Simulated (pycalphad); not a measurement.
Computed with pycalphad from the COST 507 light-alloy database (1999), at 1 atm. No gas phase is included, though pure Zn would boil below 1177 °C. The database dates from 1999; later assessments differ in places, in temperatures and in the compounds included. The system is extrapolated from its subsystems; higher-order compounds may be missing. Kinetics are ignored, which matters at the lower temperatures.

Problem. How does the equilibrium phase assembly of Al-9.835Cu-38.03Zn (wt.%) change on cooling from 1177 °C to 77 °C?

Solution. 
```json
[
 {"T (°C)": "554.7", "phases above": "LIQUID", "phases below": "FCC_A1 + LIQUID"},
 {"T (°C)": "544.6", "phases above": "FCC_A1 + LIQUID", "phases below": "BCC_A2 + FCC_A1 + LIQUID"},
 {"T (°C)": "541.0", "phases above": "BCC_A2 + FCC_A1 + LIQUID", "phases below": "BCC_A2 + FCC_A1"},
 {"T (°C)": "167 ± 2", "phases above": "BCC_A2 + FCC_A1", "phases below": "ALCU_THETA + BCC_A2 + FCC_A1"},
 {"T (°C)": "164 ± 2", "phases above": "ALCU_THETA + BCC_A2 + FCC_A1", "phases below": "ALCU_THETA + FCC_A1 + HCP_ZN"}
]
```
Changes were sought between steps of 50 K, so a narrower field can be missed.

Database names, with the compositions (at.%) that they take in these runs: ALCU_THETA: Al 67 Cu 33. FCC_A1 is fcc; BCC_A2 is bcc; HCP_ZN is hcp (Zn).
